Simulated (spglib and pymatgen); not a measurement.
**ZrPRu in P-62m**

Space group P-62m (No. 189); a = b = 6.4544 Å, c = 3.8011 Å, α = β = 90.00°, γ = 120.00°

```json
[
 {"atom": "Zr", "site": "3f", "symmetry": "m2m", "x": "0.0000", "y": "0.5841", "z": "0.0000"},
 {"atom": "P", "site": "2d", "symmetry": "-6..", "x": "0.3333", "y": "0.6667", "z": "0.5000"},
 {"atom": "P", "site": "1a", "symmetry": "-62m", "x": "0.0000", "y": "0.0000", "z": "0.0000"},
 {"atom": "Ru", "site": "3g", "symmetry": "m2m", "x": "0.7556", "y": "0.7556", "z": "0.5000"}
]
```

Expand the sites to the full conventional cell.

9 atoms, in fractional coordinates:

| atom | x | y | z |
|---|---|---|---|
| Zr | 0.0000 | 0.5841 | 0.0000 |
| Zr | 0.4159 | 0.4159 | 0.0000 |
| Zr | 0.5841 | 0.0000 | 0.0000 |
| P | 0.3333 | 0.6667 | 0.5000 |
| P | 0.6667 | 0.3333 | 0.5000 |
| P | 0.0000 | 0.0000 | 0.0000 |
| Ru | 0.0000 | 0.2444 | 0.5000 |
| Ru | 0.2444 | 0.0000 | 0.5000 |
| Ru | 0.7556 | 0.7556 | 0.5000 |

Coordinates from mp-1178620 of the Materials Project (computed, not measured). (spglib and pymatgen; tolerance 0.01 Å.)
